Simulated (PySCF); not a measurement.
Gas-phase reaction: Sb + 3 HF → SbF3 + 3 H

Energies from PySCF, thermal terms from the rigid-rotor harmonic-oscillator model, ideal gas at 1 bar. † marks an energy on the PBE0/def2-TZVP geometry and frequencies; other levels use their own. CCSD(T) freezes the core. Open shells (unrestricted): Sb (multiplicity 4), H (multiplicity 2); the rest are closed-shell singlets. B3LYP is the form with VWN-RPA correlation. Sb: scalar-relativistic def2 core potential, no spin-orbit coupling. CCSD(T) isn't extrapolated to the basis-set limit.

| level | ΔH°(298 K), kJ |
|---|---|
| B3LYP/def2-TZVP† | 335 |
| BLYP/def2-TZVP† | … |
| CCSD(T)/def2-SVP† | 434 |
| CCSD(T)/def2-TZVPP† | … |
| HF/def2-TZVP† | … |
| M06-2X/def2-TZVP† | 379 |
| PBE/def2-SVP | 289 |
| PBE/def2-TZVP† | 290 |
| ωB97M-V/def2-TZVP† | 335 |
| ωB97X-V/def2-TZVP† | … |

### Question
What belongs in the gaps?

### Answer

- BLYP/def2-TZVP†, ΔH°(298 K), kJ: 299
- CCSD(T)/def2-TZVPP†, ΔH°(298 K), kJ: 404
- HF/def2-TZVP†, ΔH°(298 K), kJ: 354
- ωB97X-V/def2-TZVP†, ΔH°(298 K), kJ: 293
